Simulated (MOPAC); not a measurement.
Input for MOPAC: PM7 on C2H6AlF (SMILES C[CH2][AlH][F]), a point of a torsion scan.

```
PM7 1SCF PRECISE CHARGE=0 THREADS=1
C2H6AlF

C     -0.81919433 1     0.72252492 1     0.38286180 1
C     -0.58953970 1    -0.59507352 1    -0.39308262 1
Al    -2.17941228 1    -1.81567481 1    -0.32833848 1
F     -3.56325008 1    -1.42582461 1     0.48042902 1
H     -0.09393146 1     0.83802616 1     1.18518371 1
H     -1.81395053 1     0.75409175 1     0.83588684 1
H     -0.73446353 1     1.58545152 1    -0.27380270 1
H      0.29621541 1    -1.10844481 1    -0.00068607 1
H     -0.32519042 1    -0.37321079 1    -1.43368295 1
H     -2.24062142 1    -3.18232222 1    -1.00929178 1
```

The log:

```
*******************************************************************************
 **                                                                           **
 **                              MOPAC v23.2.5                                **
 **                                                                           **
 *******************************************************************************
 ** MOPAC's Digital Object Identifier: https://doi.org/10.5281/zenodo.6511958 **
 **                                                                           **
 ** Please cite the open-source release paper for use of this MOPAC version:  **
 ** J. E. Moussa and J. J. P. Stewart (2026)                                  **
 ** MOPAC: An open-source semiempirical molecular orbital program             **
 ** J. Open Source Softw., 11(119), 8025, https://doi.org/10.21105/joss.08025 **
 *******************************************************************************

                              PM7 CALCULATION RESULTS

 *******************************************************************************
 *  PM7        - The PM7 Hamiltonian to be used
 *
 *
 *
 *                 CHARGE ON SYSTEM = 0
 *
 *
 *
 *  PRECISE    - TIGHTER CRITERIA TO BE USED
 *  1SCF       - DO 1 SCF AND THEN STOP
 *  THREADS=1  - MULTI-THREADING NOT USED
 *  T=         - A TIME OF 172800.0 SECONDS REQUESTED
 *  DUMP=N     - RESTART FILE WRITTEN EVERY 7200.0 SECONDS REQUESTED
 *******************************************************************************
PM7 1SCF PRECISE CHARGE=0 THREADS=1
 C2H6AlF

   ATOM   CHEMICAL          X               Y               Z
  NUMBER   SYMBOL      (ANGSTROMS)     (ANGSTROMS)     (ANGSTROMS)

     1       C         -0.81919433  *   0.72252492  *   0.38286180  *
     2       C         -0.58953970  *  -0.59507352  *  -0.39308262  *
     3      Al         -2.17941228  *  -1.81567481  *  -0.32833848  *
     4       F         -3.56325008  *  -1.42582461  *   0.48042902  *
     5       H         -0.09393146  *   0.83802616  *   1.18518371  *
     6       H         -1.81395053  *   0.75409175  *   0.83588684  *
     7       H         -0.73446353  *   1.58545152  *  -0.27380270  *
     8       H          0.29621541  *  -1.10844481  *  -0.00068607  *
     9       H         -0.32519042  *  -0.37321079  *  -1.43368295  *
    10       H         -2.24062142  *  -3.18232222  *  -1.00929178  *



          CARTESIAN COORDINATES

    NO.       ATOM           X           Y           Z

     1         C         -0.8192      0.7225      0.3829
     2         C         -0.5895     -0.5951     -0.3931
     3        Al         -2.1794     -1.8157     -0.3283
     4         F         -3.5633     -1.4258      0.4804
     5         H         -0.0939      0.8380      1.1852
     6         H         -1.8140      0.7541      0.8359
     7         H         -0.7345      1.5855     -0.2738
     8         H          0.2962     -1.1084     -0.0007
     9         H         -0.3252     -0.3732     -1.4337
    10         H         -2.2406     -3.1823     -1.0093

 General Reference for PM7:
 "Optimization of Parameters for Semiempirical Methods VI: More Modifications to the
 NDDO Approximations and Re-optimization of Parameters", J. J. P. Stewart, J. Mol. Mod., 1:32, 19 (2013)
 https://link.springer.com/article/10.1007/s00894-012-1667-x

           Empirical Formula: C2 H6 Al F  =    10 atoms



      MOLECULAR POINT GROUP   :   Cs


      RHF CALCULATION, NO. OF DOUBLY OCCUPIED LEVELS = 12


 -------------------------------------------------------------------------------
 PM7 1SCF PRECISE CHARGE=0 THREADS=1
 C2H6AlF



     1SCF WAS SPECIFIED, SO BFGS WAS NOT USED
     SCF FIELD WAS ACHIEVED


                              PM7 CALCULATION
                                                       MOPAC v23.2.5 Linux




          FINAL HEAT OF FORMATION =        -81.01240 KCAL/MOL =    -338.95587 KJ/MOL


          COSMO AREA              =        119.27 SQUARE ANGSTROMS
          COSMO VOLUME            =        108.29 CUBIC ANGSTROMS

          IONIZATION POTENTIAL    =         10.641106 EV
          HOMO LUMO ENERGIES (EV) =        -10.641  0.088
          NO. OF FILLED LEVELS    =         12
          MOLECULAR WEIGHT        =         76.0493         POINT GROUP:  Cs

          MOLECULAR DIMENSIONS (Angstroms)

            Atom       Atom       Distance
            H    10    H     5     5.05838
            F     4    H     9     3.65396
            H     8    H     7     2.35146


          SCF CALCULATIONS        =          1





   ATOM   CHEMICAL          X               Y               Z
  NUMBER   SYMBOL      (ANGSTROMS)     (ANGSTROMS)     (ANGSTROMS)

     1       C         -0.81919433  *   0.72252492  *   0.38286180  *
     2       C         -0.58953970  *  -0.59507352  *  -0.39308262  *
     3      Al         -2.17941228  *  -1.81567481  *  -0.32833848  *
     4       F         -3.56325008  *  -1.42582461  *   0.48042902  *
     5       H         -0.09393146  *   0.83802616  *   1.18518371  *
     6       H         -1.81395053  *   0.75409175  *   0.83588684  *
     7       H         -0.73446353  *   1.58545152  *  -0.27380270  *
     8       H          0.29621541  *  -1.10844481  *  -0.00068607  *
     9       H         -0.32519042  *  -0.37321079  *  -1.43368295  *
    10       H         -2.24062142  *  -3.18232222  *  -1.00929178  *

                             CARTESIAN COORDINATES

   1    C       -0.819194330     0.722524920     0.382861800
   2    C       -0.589539700    -0.595073520    -0.393082620
   3   Al       -2.179412280    -1.815674810    -0.328338480
   4    F       -3.563250080    -1.425824610     0.480429020
   5    H       -0.093931460     0.838026160     1.185183710
   6    H       -1.813950530     0.754091750     0.835886840
   7    H       -0.734463530     1.585451520    -0.273802700
   8    H        0.296215410    -1.108444810    -0.000686070
   9    H       -0.325190420    -0.373210790    -1.433682950
  10    H       -2.240621420    -3.182322220    -1.009291780


           Empirical Formula: C2 H6 Al F  =    10 atoms



      MOLECULAR POINT GROUP   :   Cs


                  EIGENVALUES
 -40.12305 -27.19170 -21.50464 -16.26669 -15.68039 -15.67809 -15.35816 -14.63497
 -13.37292 -12.67047 -12.10638 -10.64111   0.08801   1.83261   2.37600   4.22830
   4.93638   5.55474   5.94566   6.16773   6.99746   7.26707  15.48604  15.98646
  16.24414  18.80354  19.49201


              NET ATOMIC CHARGES AND DIPOLE CONTRIBUTIONS

  ATOM NO.   TYPE          CHARGE      No. of ELECS.   s-Pop       p-Pop       d-Pop
    1          C          -0.348808        4.3488     1.02990     3.31891
    2          C          -0.648779        4.6488     1.04952     3.59925
    3         Al           0.791921        2.2081     0.24966     1.13417     0.82425
    4          F          -0.364159        7.3642     1.90182     5.46234
    5          H           0.132425        0.8676     0.86758
    6          H           0.140989        0.8590     0.85901
    7          H           0.132420        0.8676     0.86758
    8          H           0.180731        0.8193     0.81927
    9          H           0.180701        0.8193     0.81930
   10          H          -0.197442        1.1974     1.19744
 DIPOLE           X         Y         Z       TOTAL
 POINT-CHG.     1.497     0.015    -0.648     1.631
 HYBRID         0.038     1.095     0.552     1.227
 SUM            1.535     1.110    -0.096     1.897


          ATOMIC ORBITAL ELECTRON POPULATIONS

     Atom    s        px        py        pz      x^2-y^2     xz        z^2       yz        xy
    1  C   1.02990   1.15748   1.03561   1.12582
    2  C   1.04952   1.33844   1.15135   1.10947
    3 Al   0.24966   0.35509   0.53531   0.24377   0.22598   0.12673   0.11196   0.17635   0.18324
    4  F   1.90182   1.79883   1.84868   1.81482
    5  H   0.86758
    6  H   0.85901
    7  H   0.86758
    8  H   0.81927
    9  H   0.81930
   10  H   1.19744

 **********************
 *                    *
 * JOB ENDED NORMALLY *
 *                    *
 **********************




 == MOPAC DONE ==
```

The run finished.

Cost: roughly 0.020 core-seconds.
